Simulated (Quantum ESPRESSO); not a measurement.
What a tighter setting buys: ecutwfc, TeF6 (R-3, 7 atoms in the cell)

Cell: a = 5.4114 Å, b = 5.4114 Å, c = 5.4114 Å, α = 54.95°, β = 54.95°, γ = 54.95°.

Computed with LDA (PZ), GBRV 1.5 ultrasoft (LDA) pseudopotentials (plane waves; Quantum ESPRESSO 7.5).

Base settings: ecutwfc = 40 Ry; ecutrho = 200 Ry; occupations = fixed; potentials = {Te: te_lda_v1.uspp.F.UPF, F: f_lda_v1.4.uspp.F.UPF}; K_POINTS = automatic 7 7 7 0 0 0; nbnd = 26; conv_thr = 1e-09 Ry.

Misses are taken against the tightest run, 80 Ry (ecutrho: 200 Ry → 400 Ry), which need not be fully converged itself. The energy is the free energy per atom.

The count of work is k-points × plane waves × bands × iterations; it is no time, and leaves out set-up, grids and terms that scale otherwise. Core times come from one kind of shared machine and are given to one figure; runs under 30 s give none.

The starting cell comes from a database of computed structures (which also holds hypothetical and non-ambient phases and stackings), without a prior relaxation at this level. Its lattice was rescaled by a random factor within 2.5 % of one. In the base run, with a pressure of about 15 GPa the cell is away from its equilibrium volume at this level. In the base run, forces exceed 1 eV/Å.

The runs (ecutwfc): 16 Ry (ecutrho: 200 Ry → 80 Ry) | 20 Ry (ecutrho: 200 Ry → 100 Ry) | 24 Ry (ecutrho: 200 Ry → 120 Ry) | 28 Ry (ecutrho: 200 Ry → 140 Ry) | 32 Ry (ecutrho: 200 Ry → 160 Ry) | 36 Ry (ecutrho: 200 Ry → 180 Ry) | 40 Ry | 46 Ry (ecutrho: 200 Ry → 230 Ry) | 52 Ry (ecutrho: 200 Ry → 260 Ry) | 60 Ry (ecutrho: 200 Ry → 300 Ry) | 70 Ry (ecutrho: 200 Ry → 350 Ry) | 80 Ry (ecutrho: 200 Ry → 400 Ry).

### Question
Which is the coarsest setting among those run that, with all tighter ones, holds the energy within 10 meV/atom of the reference, and what does it save?

### Answer
40 Ry, off by 4.7 meV/atom; it needs 0.36 of the reference's count of work and about 0.4 of the reference's time.

### Question
Which is the coarsest setting among those run that, with all tighter ones, holds the energy within 1 meV/atom of the reference, and what does it save?

### Answer
60 Ry (ecutrho: 200 Ry → 300 Ry), off by 0.57 meV/atom; its saving against the reference is no more than about a factor of 2 in the count of work.

### Question
What does the step from 32 Ry (ecutrho: 200 Ry → 160 Ry) to 70 Ry (ecutrho: 200 Ry → 350 Ry) buy?

### Answer
It takes the miss in the energy from 100 to 0.39 meV/atom, for 3.2 times the count of work and roughly 4 times the time.

```csv
ecutwfc,energy less reference (meV/atom),pressure less reference (GPa),largest difference in the force on any atom (eV/Å),count of work / reference,core time / reference (rough)
16 Ry (ecutrho: 200 Ry → 80 Ry),11143.45,-355.64,0.906,0.090,–
20 Ry (ecutrho: 200 Ry → 100 Ry),3762.66,-156.80,0.257,0.13,–
24 Ry (ecutrho: 200 Ry → 120 Ry),1250.61,-65.89,0.417,0.17,–
28 Ry (ecutrho: 200 Ry → 140 Ry),385.75,-25.57,0.028,0.18,–
32 Ry (ecutrho: 200 Ry → 160 Ry),101.20,-8.54,0.026,0.26,0.2
36 Ry (ecutrho: 200 Ry → 180 Ry),22.42,-2.37,0.002,0.30,0.3
40 Ry,4.73,-0.47,0.003,0.36,0.4
46 Ry (ecutrho: 200 Ry → 230 Ry),1.59,0.01,0.002,0.44,0.5
52 Ry (ecutrho: 200 Ry → 260 Ry),1.09,-0.02,0.001,0.47,0.4
60 Ry (ecutrho: 200 Ry → 300 Ry),0.57,0.01,0.000,0.65,0.9
70 Ry (ecutrho: 200 Ry → 350 Ry),0.39,0.01,0.000,0.83,1.0
80 Ry (ecutrho: 200 Ry → 400 Ry),0.00,0.00,0.000,1.0,1
```
